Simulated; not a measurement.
# 3-layer 2H-TaOS (2H stacking) in a perpendicular field

Wanted: the out-of-plane response of the 3-layer 2H-TaOS (2H stacking). A positive field points along +c.

Program: an electronic-structure code. Level of theory: plane-wave DFT, r2SCAN-D4, built-in PAW, in the first sound run; inputs show where later runs differ. Results are calculated unless marked as measured.

Report form: the programs' logs are mostly left out.

## 1. The starting structure

The cell holds 9 atoms: 3 S, 3 Ta and 3 O. Cell: a = 3.182 Å, b = 3.182 Å, c = 61.205 Å, α = 90.0°, β = 90.0°, γ = 120.0°. Regions: layer 1: 2H-TaOS, 3 atoms (1 S, 1 Ta and 1 O); layer 2: 2H-TaOS, 3 atoms (1 S, 1 Ta and 1 O); layer 3: 2H-TaOS, 3 atoms (1 S, 1 Ta and 1 O). Vacuum lies along c.

As a file:

```cif
data_structure
_symmetry_space_group_name_H-M 'P 1'
_symmetry_Int_Tables_number 1
_cell_length_a 3.1821
_cell_length_b 3.1821
_cell_length_c 61.2045
_cell_angle_alpha 90.000
_cell_angle_beta 90.000
_cell_angle_gamma 120.000
_cell_volume 536.70
loop_
_atom_site_label
_atom_site_type_symbol
_atom_site_fract_x
_atom_site_fract_y
_atom_site_fract_z
_atom_site_occupancy
S1 S 0.33333 0.66667 0.37661 1
Ta2 Ta 0.00000 0.00000 0.40667 1
O3 O 0.33333 0.66667 0.42674 1
S4 S 0.00000 0.00000 0.47494 1
Ta5 Ta 0.33333 0.66667 0.50499 1
O6 O 0.00000 0.00000 0.52506 1
S7 S 0.33333 0.66667 0.57326 1
Ta8 Ta 0.00000 0.00000 0.60332 1
O9 O 0.33333 0.66667 0.62339 1
```

## 2. Relaxing the slab

The starting cell is a guess, so the in-plane lattice and the atoms are relaxed first, with the slab cut off from its images along the normal.

Input file input.yaml:

```yaml
crystal:
  lattice:
    - [3.18206, 0.0, 0.0]
    - [-1.59103, 2.7557447964, 0.0]
    - [0.0, 0.0, 61.204530426]
  atoms:
    - { symbol: S, position: [0.3333333333, 0.6666666667, 0.3766061081] }
    - { symbol: Ta, position: [0.0, 0.0, 0.4066658294], spin: 1.0 }
    - { symbol: O, position: [0.3333333333, 0.6666666667, 0.4267360051] }
    - { symbol: S, position: [0.0, 0.0, 0.4749350515] }
    - { symbol: Ta, position: [0.3333333333, 0.6666666667, 0.5049947727], spin: 1.0 }
    - { symbol: O, position: [0.0, 0.0, 0.5250649485] }
    - { symbol: S, position: [0.3333333333, 0.6666666667, 0.5732639949] }
    - { symbol: Ta, position: [0.0, 0.0, 0.6033237162], spin: 1.0 }
    - { symbol: O, position: [0.3333333333, 0.6666666667, 0.6233938919] }
  periodic: [true, true, false]
magnetization:
  spin_polarized: true
kpoints:
  mp_grid: { grid: [12, 12, 1] }
hamiltonian:
  xc: r2scan
  dispersion: d4
scf:
  occupations: { method: fermi_dirac, width: 0.05 }
  convergence: { dr2_threshold: 1.0e-09 }
relax:
  f_tol: 0.004
  max_steps: 90
  cell: {}
output:
  write_potential: true
  write_density: true
  volumetric_format: npy
```

Run with:

```bash
> dft run input.yaml --threads 4 --pin off --max-ram 12288MiB --backend cpu --events-out ev --progress --plain --runs-dir out
```

Run time: 6.7 min. Hardware: 4 threads of AMD EPYC 9R14 (Zen 4), shared host; peak memory 2.4 GiB.

Step by step:

```csv
step,energy less that of the first step (eV),largest force component (eV/Å),volume (Å³)
1,0.0000,3.2604,536.70
2,-1.9367,1.0199,529.26
3,-2.0219,0.0835,513.54
4,-2.0455,0.1423,519.99
5,-2.0483,0.0282,520.39
6,-2.0485,0.0057,520.27
7,-2.0485,0.0029,520.23
8*,-2.0469,0.0029,520.23
```

Relaxation steps marked * repeat the geometry before them on a plane-wave basis chosen anew for their cell, so energy and pressure can jump there.

The run keeps the 6 symmetry operations that it works with, so distortions that break them were not tested.

```
cell as run  before  after  change
      a (Å)   3.182  3.133  -1.5 %
      b (Å)   3.182  3.133  -1.5 %
```

The atoms that moved most (Å, along periodic axes as changes of fractional coordinates times the final cell, across vacuum about the mean position):

```csv
atom,dx,dy,dz,length
S1,0.000,0.000,0.559,0.559
O9,0.000,0.000,-0.554,0.554
Ta8,0.000,0.000,-0.391,0.391
Ta2,0.000,0.000,0.377,0.377
O3,0.000,0.000,0.210,0.210
S7,0.000,0.000,-0.207,0.207
S4,0.000,0.000,0.180,0.180
O6,0.000,0.000,-0.170,0.170
```

This step gave:

| Quantity | Value |
| --- | --- |
| energy at zero smearing | -34265.0500 eV |
| total moment | 2.221 μB |

Site moment by atom:

| atom | site moment (μB) |
| --- | --- |
| S1 | 0.008 |
| Ta2 | 0.229 |
| O3 | 0.087 |
| S4 | 0.009 |
| Ta5 | 0.230 |
| O6 | 0.086 |
| S7 | 0.009 |
| Ta8 | 0.231 |
| O9 | 0.086 |

The lattice constant a goes from 3.182 to 3.133 Å.

## 3. Atoms held, field 0

A sawtooth potential applies the field, turning back in the middle of the vacuum. With the dipole correction the typed value is the field outside the slab. The induced dipole is small, so the SCF threshold is tight.

The cell differs from the one that the last finished run ended in (c 61.205 → 31.991 Å).

Input file input.yaml:

```yaml
crystal:
  lattice:
    - [3.1328715985, 0.0, 0.0]
    - [-1.5664357992, 2.7131463911, 0.0]
    - [0.0, 0.0, 31.9913135467]
  atoms:
    - { symbol: S, position: [0.3333333333, 0.6666666667, 0.2813263665], spin: 0.01 }
    - { symbol: Ta, position: [0.0, 0.0, 0.3331360325], spin: 0.23 }
    - { symbol: O, position: [0.3333333333, 0.6666666667, 0.3663085628], spin: 0.09 }
    - { symbol: S, position: [0.0, 0.0, 0.4576060172], spin: 0.01 }
    - { symbol: Ta, position: [0.3333333333, 0.6666666667, 0.5093510652], spin: 0.23 }
    - { symbol: O, position: [0.0, 0.0, 0.5425743054], spin: 0.09 }
    - { symbol: S, position: [0.3333333333, 0.6666666667, 0.6336254797], spin: 0.01 }
    - { symbol: Ta, position: [0.0, 0.0, 0.6853798144], spin: 0.23 }
    - { symbol: O, position: [0.3333333333, 0.6666666667, 0.7186736335], spin: 0.09 }
magnetization:
  spin_polarized: true
kpoints:
  mp_grid: { grid: [18, 18, 1] }
  band_path:
    path: [[0, 0, 0], [0.5, 0, 0], [0.33333333, 0.33333333, 0], [0, 0, 0]]
    npoints: 16
hamiltonian:
  xc: r2scan
  dispersion: d4
scf:
  occupations: { method: fermi_dirac, width: 0.02585 }
  convergence: { dr2_threshold: 1.0e-10 }
efield:
  axis: 3
  dipole_correction: true
  ramp_position: 0.97
  ramp_width: 0.06
  amplitude: 0
output:
  dos: { projected: true, e_range: [-6, 5] }
  bader: true
  write_potential: true
  write_density: true
  volumetric_format: npy
  elf: true
```

Elapsed: 79 s, on 4 threads; peak memory 2 GiB.

This step gave:

```yaml
energy_at_zero_smearing: -34265.0482 eV
total_moment: 2.311 μB
work_function_upper_face: 5.716 eV
work_function_lower_face: 5.643 eV
dipole_along_the_normal: -0.003426 e·Å
step_between_the_vacuum_levels: 0.07294 eV
```

Running mean over a fixed 2.5 Å (it still follows the layers) of the planar mean; the ramp of the sawtooth is left out. The electron's electrostatic potential energy less the Fermi level by z:

```
z (Å)  electron's electrostatic potential energy less the Fermi level (eV)
  3.5                                                                 5.64
  4.0                                                                 5.64
  4.5                                                                 5.64
  5.0                                                                 5.64
  5.5                                                                 5.64
  6.0                                                                 5.62
  6.5                                                                 5.52
  7.0                                                                 5.00
  7.5                                                                 3.10
  8.0                                                                0.390
  8.5                                                                -2.10
  9.0                                                                -5.03
  9.5                                                                -9.21
 10.0                                                                -11.6
 10.5                                                                -12.1
 11.0                                                                -11.3
 11.5                                                                -8.70
 12.0                                                                -4.21
 12.5                                                               -0.235
 13.0                                                                 1.51
 13.5                                                                0.742
 14.0                                                                -1.49
 14.5                                                                -4.05
 15.0                                                                -8.07
 15.5                                                                -11.2
 16.0                                                                -12.1
 16.5                                                                -11.6
 17.0                                                                -9.61
 17.5                                                                -5.52
 18.0                                                                -1.13
 18.5                                                                 1.29
 19.0                                                                 1.13
 19.5                                                               -0.895
 20.0                                                                -3.25
 20.5                                                                -6.93
 21.0                                                                -10.7
 21.5                                                                -12.0
 22.0                                                                -11.9
 22.5                                                                -10.3
 23.0                                                                -6.73
 23.5                                                                -1.98
 24.0                                                                 1.79
 24.5                                                                 4.46
 25.0                                                                 5.53
 25.5                                                                 5.69
 26.0                                                                 5.71
 26.5                                                                 5.71
 27.0                                                                 5.72
 27.5                                                                 5.72
 28.0                                                                 5.72
 28.5                                                                 5.72
```

The density of states has structure finer than the step of the table below, so its rows give means over 0.25 eV, whole bins alone (the curve runs from -6 to 1.99 eV). Peaks (eV: height): total -5.610: 18.3, -5.420: 17.5, -4.680: 5.91, -2.580: 17.5, -0.900: 9.38, 0.120: 10.5; up -5.610: 14.0, -5.480: 7.58, -5.280: 4.40, -4.790: 3.20, -2.580: 12.3, -2.280: 7.47, -0.900: 9.38; down -5.860: 5.49, -5.420: 14.1, -4.620: 3.44, -2.500: 10.2, -2.170: 7.51, 0.120: 10.0.

The density of states by energy, zero at the Fermi level; means over each step; values in states/eV a cell:

```
energy (eV)   total      up    down
      -5.75    9.63    5.11    4.52
      -5.50    14.9    7.29    7.56
      -5.25    7.72    2.46    5.26
      -5.00    4.49    2.24    2.25
      -4.75    5.61    2.92    2.68
      -4.50    4.31    1.65    2.66
      -4.25    2.37    1.23    1.13
      -4.00    2.72    1.47    1.24
      -3.75    2.71    1.37    1.34
      -3.50    3.16    1.48    1.68
      -3.25    2.77    1.48    1.29
      -3.00    4.05    2.10    1.95
      -2.75    6.91    4.07    2.85
      -2.50    14.7    7.55    7.13
      -2.25    11.1    5.11    6.02
      -2.00    4.51    1.75    2.76
      -1.75    1.25   0.120    1.13
      -1.50  0.0286       0  0.0286
      -1.25   0.174   0.174       0
      -1.00    4.35    4.35       0
      -0.75    4.29    4.29       0
      -0.50   0.783   0.783       0
      -0.25   0.682   0.593  0.0888
       0.00    4.82   0.493    4.33
       0.25    5.15   0.461    4.69
       0.50    1.38   0.479   0.897
       0.75   0.794   0.198   0.596
       1.00   0.532  0.0407   0.492
       1.25   0.427       0   0.427
       1.50   0.399       0   0.399
       1.75   0.139       0   0.139
```

Projected DOS per atom over height of the atomic layer and energy from the Fermi level. Layers: S Ta O S Ta O S Ta O from below.

Ten even steps from '0' (0.00 states/eV) to '9' (3.02 states/eV), each cell a mean:
```
000000000
000000000
000000000
000000000
020020020
030030030
000000000
030030020
010010010
000000000
100100100
621621621
913822913
301301301
100100100
100200100
100100100
101101101
202203203
102103103
239139139
225225224
```
Columns: height of the atomic layer (Å) from 9 to 23.0 (not evenly spaced); rows upwards: energy from the Fermi level (eV) from -5.96 to 1.96.

Projected DOS per atom, spin up over height of the atomic layer and energy from the Fermi level. Layers: S Ta O S Ta O S Ta O from below.

Ten even steps from '_' (0.00 states/eV) to '@' (1.49 states/eV), each cell a mean:
```
__________________
__________________
__________________
__________________
__________________
__________________
__________________
__**..__**..__++..
__--..__--..__==..
__________________
__________________
++::__++::__++::__
@@::--@@::--@@::--
--....--....--....
::____..____::____
..____::____..____
..____..____..____
..____..____..____
::__::::__::::__--
..__::..__::..__--
::::%%..::%%..--@@
::::**..::++::::++
```
Columns: height of the atomic layer (Å) from 9 to 23.0 (not evenly spaced); rows upwards: energy from the Fermi level (eV) from -5.96 to 1.96.

Projected DOS per atom, spin down over height of the atomic layer and energy from the Fermi level. Layers: S Ta O S Ta O S Ta O from below.

Values in states/eV, 22 rows by 9 columns, each cell a mean:
```
0.00 0.02 0.01 0.00 0.02 0.01 0.00 0.02 0.01
0.01 0.08 0.03 0.01 0.08 0.03 0.01 0.08 0.03
0.01 0.11 0.03 0.01 0.11 0.03 0.01 0.11 0.03
0.01 0.15 0.04 0.01 0.15 0.04 0.01 0.15 0.04
0.06 0.69 0.10 0.06 0.72 0.10 0.06 0.69 0.10
0.07 1.04 0.19 0.07 1.01 0.19 0.07 1.05 0.20
0.00 0.00 0.00 0.00 0.00 0.00 0.00 0.00 0.00
0.00 0.00 0.00 0.00 0.00 0.00 0.00 0.00 0.00
0.00 0.00 0.00 0.00 0.00 0.00 0.00 0.00 0.00
0.01 0.01 0.00 0.01 0.01 0.00 0.01 0.01 0.00
0.28 0.19 0.02 0.30 0.18 0.03 0.27 0.18 0.02
1.10 0.34 0.21 1.15 0.34 0.24 1.12 0.34 0.20
1.27 0.25 0.48 1.19 0.26 0.44 1.27 0.25 0.47
0.49 0.13 0.16 0.45 0.13 0.13 0.45 0.12 0.14
0.30 0.09 0.08 0.29 0.08 0.08 0.30 0.09 0.08
0.30 0.08 0.08 0.32 0.09 0.09 0.29 0.08 0.09
0.26 0.07 0.09 0.25 0.06 0.09 0.24 0.06 0.10
0.26 0.06 0.22 0.28 0.06 0.25 0.29 0.06 0.29
0.34 0.09 0.47 0.34 0.09 0.48 0.32 0.09 0.46
0.20 0.14 0.50 0.19 0.13 0.51 0.20 0.16 0.65
0.34 0.57 1.58 0.31 0.57 1.60 0.31 0.58 1.59
0.36 0.41 0.84 0.39 0.41 0.82 0.40 0.40 0.74
```
Columns: height of the atomic layer (Å) from 9 to 23.0 (not evenly spaced); rows upwards: energy from the Fermi level (eV) from -5.96 to 1.96.

Deep bands are left out, so band numbers here count from the lowest band kept and differ from the log's. Electronic bands along the path, in eV, zero at the Fermi level; # counts the bands kept:

```
  point  up #17  up #19  up #20  up #21  down #17  down #19  down #20  down #21
      Γ   -1.81    0.54    0.79    1.01     -1.60      1.56      1.76      1.93
halfway   -2.26   -0.66   -0.58   -0.50     -2.11      0.30      0.38      0.45
      M   -2.21   -1.13   -1.04   -0.94     -2.13     -0.10      0.00      0.10
halfway   -2.59   -0.81   -0.77   -0.73     -2.49      0.21      0.26      0.30
      K   -2.69   -0.73   -0.72   -0.70     -2.59      0.39      0.39      0.40
halfway   -2.29   -0.78   -0.73   -0.68     -2.17      0.19      0.24      0.29
      Γ   -1.81    0.54    0.79    1.01     -1.60      1.56      1.76      1.93
```

Spin density in the ca plane at fractional y = 0.667, with atoms of S and O and Ta within 0.2 Å of it.

Values in units of 1e-2 e/Å³, 5 rows by 16 columns, each cell a mean:
```
 0.0  0.0  0.0  0.0  0.0  0.1  0.3  7.1  2.7  0.2  0.0 -0.2  0.8  3.2  0.0  0.1
 0.0  0.0  0.0  0.0  0.0  0.2  0.3  4.8  1.6  0.3  0.0  0.2  1.2  5.2  0.6  0.1
 0.0  0.0  0.0  0.0  0.0  0.2 -0.2  0.5  4.3  2.1  0.0  0.7  4.6  6.1  3.2  0.2
 0.0  0.0  0.0  0.0  0.0  0.1 -0.5 -0.1  7.1  3.2  0.1  0.8  7.0  5.0  4.6  0.2
 0.0  0.0  0.0  0.0  0.0  0.2  0.2  2.9  1.2  0.6  0.0  0.4  1.7  6.5  1.2  0.1
```
Columns run along c (16.0 Å, from fractional 0.10 to 0.60 of the cell), rows up along a (3.1 Å). Atoms in or near the plane, at fractional coordinates: S at (0.28, 0.33), O at (0.37, 0.33), Ta at (0.51, 0.33).

ELF in the ca plane at fractional y = 0.667, with atoms of S and O and Ta within 0.2 Å of it. It is the smooth field of the valence electrons, not physical close to the nuclei.

Values, 5 rows by 16 columns, each cell a mean:
```
0.00 0.00 0.00 0.00 0.00 0.02 0.13 0.27 0.24 0.22 0.06 0.23 0.76 0.69 0.25 0.53
0.00 0.00 0.00 0.00 0.01 0.16 0.54 0.64 0.27 0.26 0.34 0.14 0.65 0.57 0.26 0.34
0.00 0.00 0.00 0.00 0.05 0.57 0.89 0.58 0.41 0.60 0.75 0.11 0.19 0.30 0.58 0.33
0.00 0.00 0.00 0.00 0.07 0.64 0.89 0.38 0.41 0.61 0.75 0.14 0.11 0.28 0.48 0.40
0.00 0.00 0.00 0.00 0.02 0.32 0.76 0.78 0.33 0.40 0.56 0.10 0.50 0.45 0.42 0.27
```
Columns run along c (16.0 Å, from fractional 0.06 to 0.56 of the cell), rows up along a (3.1 Å). Atoms in or near the plane, at fractional coordinates: S at (0.28, 0.33), O at (0.37, 0.33), Ta at (0.51, 0.33).

ELF of down spins in the ca plane at fractional y = 0.667, with atoms of S and O and Ta within 0.2 Å of it. It is the smooth field of the valence electrons, not physical close to the nuclei.

Ten even steps from '0' (0.00) to '9' (0.94), each cell a mean:
```
00000000000000123321232110002678886312566410
00000000000000112321242000002688887312566410
00000000000125677763111354200467774222234200
00000000001478998886216888610123432577411001
00000000003689982376237668830001103734720003
00000000013689981266237658830000103634730004
00000000001479997786226888610023432677510001
00000000000136788874112465200356764222233200
```
Columns run along c (16.0 Å, from fractional 0.10 to 0.60 of the cell), rows up along a (3.1 Å). Atoms in or near the plane, at fractional coordinates: S at (0.28, 0.33), O at (0.37, 0.33), Ta at (0.51, 0.33).

The work function of the upper face is 5.72 eV.

## 4. Atoms held, field 0.05 V/Å

input.yaml, as its differences from that of step 3:

```diff
@@ -33,6 +33,4 @@
   ramp_width: 0.06
-  amplitude: 0
+  amplitude: 0.05
 output:
-  dos: { projected: true, e_range: [-6, 5] }
-  bader: true
   write_potential: true
@@ -40,2 +38 @@
   volumetric_format: npy
-  elf: true
```

It took 65 s on 4 threads; peak memory 2 GiB; 4.2 min of CPU time.

The dipole is 0.0330 e·Å, 0.0364 e·Å from its value without field.

## 5. Single point, field -0.05 V/Å

input.yaml, as its differences from that of step 4:

```diff
@@ -33,3 +33,3 @@
   ramp_width: 0.06
-  amplitude: 0.05
+  amplitude: -0.05
 output:
```

The job ended after 65 s (4 threads; peak memory 2 GiB).

The dipole is -0.0398 e·Å, -0.0364 e·Å from its value without field.

## 6. Single point, field 0.1 V/Å

input.yaml, as its differences from that of step 5:

```diff
@@ -31,5 +31,5 @@
   dipole_correction: true
-  ramp_position: 0.97
-  ramp_width: 0.06
-  amplitude: -0.05
+  ramp_position: 0.9487
+  ramp_width: 0.0903
+  amplitude: 0.1
 output:
```

Elapsed: 68 s, on 4 threads; peak memory 2 GiB; 4.4 min of CPU time.

The dipole is 0.0694 e·Å, 0.0728 e·Å from its value without field.

## 7. Single point, field 0.2 V/Å

input.yaml, as its differences from that of step 6:

```diff
@@ -33,3 +33,3 @@
   ramp_width: 0.0903
-  amplitude: 0.1
+  amplitude: 0.2
 output:
```

The job ended after 68 s (4 threads; peak memory 2 GiB).

The dipole is 0.142 e·Å, 0.146 e·Å from its value without field.

## 8. Atoms held, field 0.3 V/Å

input.yaml, as its differences from that of step 7:

```diff
@@ -31,6 +31,8 @@
   dipole_correction: true
-  ramp_position: 0.9487
-  ramp_width: 0.0903
-  amplitude: 0.2
+  ramp_position: 0.9465
+  ramp_width: 0.0948
+  amplitude: 0.3
 output:
+  dos: { projected: true, e_range: [-6, 5] }
+  bader: true
   write_potential: true
@@ -38 +40,2 @@
   volumetric_format: npy
+  elf: true
```

It took 89 s on 4 threads; peak memory 2 GiB.

The dipole is 0.215 e·Å, 0.218 e·Å from its value without field.

[end of part 1 of 2]

[Logs are printed without paths, hosts, clocks, repeated set-up lines and the standing remarks that a program may print on its own settings, such as how far it seeks lower states.]

[Hosts, paths, dates, database ids (printed as entryN), source tags and the programs' standing remarks are cut or masked in the printed files.]

[Maps of the electrostatic potential energy from the program leave out the sawtooth potential of an applied field or a dipole correction, so their vacuum need not be flat; planar profiles and work functions include it.]
